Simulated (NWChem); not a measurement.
|  | SMILES | formula | geometry optimised at |
|---|---|---|---|
| A | [OH][Cu]<-[OH2] | CuH3O2 | B3LYP/6-31G* (spherical d) |
| B | [CH3][SnH2][OH] | CH6OSn | PBE0/def2-SVP |
| C | [OH][Ga]([F])[Br] | GaHOBrF | PBE0/def2-SVP |
| D | [Cl][GeH]([CH]=O)[Cl] | CH2Cl2GeO | PBE-D3(BJ)/def2-SVP |

Question: Rank by dipole moment, lowest first, as NWChem gives it at B3LYP/def2-SVP; def2 core potentials past Kr. Flexible species stand in one conformer each, which need not be the lowest.

Answer: D (0.27 D), C (1.07 D), B (2.17 D), A (6.35 D)
